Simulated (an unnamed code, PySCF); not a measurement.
C4H7FO, SMILES [C@H]1(C[C@H](O)C1)F. Atoms are numbered in the order given.

```xyz
13

O     -1.9166    -0.7476     0.7421
C     -0.8512    -0.6981    -0.1531
C      0.5289    -0.7937     0.5051
C      1.0186     0.2458    -0.5025
F      1.8663     1.2077    -0.0299
C     -0.4306     0.6653    -0.7474
H     -2.7373    -0.6923     0.2418
H     -0.9577    -1.4568    -0.9528
H      1.0318    -1.7686     0.5694
H      0.4753    -0.3341     1.5036
H      1.4862    -0.2091    -1.3920
H     -0.7005     1.4619    -0.0376
H     -0.7458     0.9429    -1.7638
```

The structure is a stationary point at PBE0-D3(BJ)/def2-SVP. The structure was generated by enumeration; whether it is a known compound was not checked. The values are those of a single conformer.

Two levels are set side by side: PBE-D3(BJ)/def2-SVP (unnamed code) and PBE0-D3(BJ)/def2-SVP (unnamed code). Each level has its own optimised geometry; the coordinates shown are those of the second. Frequencies come from the Hessian of PySCF at each geometry. Differences are taken from unrounded values.

```csv
quantity,PBE0-D3(BJ)
mean bond length (Å),1.267
bond O1–C2 (Å),1.392
bond C2–C3 (Å),1.532
bond C2–C6 (Å),1.546
bond C3–C4 (Å),1.528
bond C4–F5 (Å),1.366
bond C4–C6 (Å),1.528
bond O1–H7 (Å),0.963
bond C2–H8 (Å),1.107
bond C3–H9 (Å),1.099
bond C3–H10 (Å),1.100
bond C4–H11 (Å),1.103
bond C6–H12 (Å),1.100
bond C6–H13 (Å),1.100
highest harmonic wavenumber (cm⁻¹),3884
mean harmonic wavenumber (cm⁻¹),1442
zero-point energy (kcal/mol),68.02
```

Q: What does PBE-D3(BJ) give, and how far is it from PBE0-D3(BJ)? (Estimate from the structure and the level; the computed values follow.)

A: 
| quantity | PBE-D3(BJ) | PBE-D3(BJ) minus PBE0-D3(BJ) |
|---|---|---|
| mean bond length (Å) | 1.277 | 0.011 |
| bond O1–C2 (Å) | 1.406 | 0.014 |
| bond C2–C3 (Å) | 1.543 | 0.011 |
| bond C2–C6 (Å) | 1.559 | 0.013 |
| bond C3–C4 (Å) | 1.540 | 0.012 |
| bond C4–F5 (Å) | 1.382 | 0.016 |
| bond C4–C6 (Å) | 1.540 | 0.011 |
| bond O1–H7 (Å) | 0.975 | 0.012 |
| bond C2–H8 (Å) | 1.117 | 0.009 |
| bond C3–H9 (Å) | 1.107 | 0.008 |
| bond C3–H10 (Å) | 1.109 | 0.008 |
| bond C4–H11 (Å) | 1.112 | 0.009 |
| bond C6–H12 (Å) | 1.108 | 0.008 |
| bond C6–H13 (Å) | 1.108 | 0.008 |
| highest harmonic wavenumber (cm⁻¹) | 3704 | -179 |
| mean harmonic wavenumber (cm⁻¹) | 1388 | -54 |
| zero-point energy (kcal/mol) | 65.49 | -2.53 |

Exact exchange shortens and stiffens bonds; PBE has none. Differences between two approximate levels are no errors against the true value.
